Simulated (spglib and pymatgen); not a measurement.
Space group C2/m (No. 12); a = 8.9347 Å, b = 6.6008 Å, c = 4.1300 Å, α = γ = 90.00°, β = 112.93°

```csv
atom,site,symmetry,x,y,z
Li,2d,2/m,0.0000,0.5000,0.5000
O,8j,1,0.0286,0.3011,0.1659
O,4i,m,0.2432,0.0000,0.1533
O,4i,m,0.3152,0.5000,0.1688
```

Task: Compute the powder pattern for Mo Kα radiation (λ = 0.71073 Å).

Result: Simulated powder pattern, Mo Kα, λ = 0.71073 Å (kinematic, ideal powder, no thermal factors, no anomalous dispersion; the 30 strongest lines at most, above 1 %, up to 2θ = 45°):

| 2θ (°) | d (Å) | I/Imax (%) | hkl |
|---|---|---|---|
| 7.92 | 5.149 | 8.0 | (110) |
| 9.91 | 4.114 | 2.4 | (200) |
| 10.72 | 3.804 | 63 | (001) |
| 12.36 | 3.300 | 3.4 | (020) |
| 15.84 | 2.579 | 23 | (-3 1 1) |
| 15.87 | 2.574 | 100 | (220) |
| 16.13 | 2.533 | 32 | (310) |
| 16.86 | 2.424 | 74 | (-2 2 1) |
| 18.56 | 2.204 | 29 | (-4 0 1) |
| 19.25 | 2.126 | 20 | (130) |
| 19.90 | 2.057 | 17 | (400) |
| 21.10 | 1.941 | 8.9 | (-1 3 1) |
| 21.27 | 1.925 | 2.4 | (221) |
| 21.54 | 1.902 | 5.4 | (002) |
| 23.02 | 1.781 | 2.6 | (131) |
| 23.80 | 1.723 | 4.5 | (-5 1 1) |
| 24.87 | 1.650 | 8.2 | (040) |
| 29.71 | 1.386 | 13 | (-5 3 1) |
| 29.90 | 1.378 | 7.2 | (222) |
| 30.37 | 1.357 | 5.1 | (-6 2 1) |
| 30.49 | 1.351 | 2.5 | (132) |
| 30.83 | 1.337 | 3.1 | (-4 0 3) |
| 31.29 | 1.318 | 3.0 | (530) |
| 32.56 | 1.268 | 6.0 | (003) |
| 32.59 | 1.266 | 6.5 | (-2 2 3)+(620) |
| 33.07 | 1.249 | 3.5 | (-7 1 1) |
| 33.94 | 1.218 | 2.6 | (-7 1 2) |
| 34.62 | 1.194 | 3.5 | (-3 5 1) |
| 34.76 | 1.190 | 4.7 | (350) |
| 43.79 | 0.953 | 2.6 | (532) |

Structure: Materials Project mp-1235252, relaxed with DFT. Worked out with spglib and pymatgen to 0.01 Å.
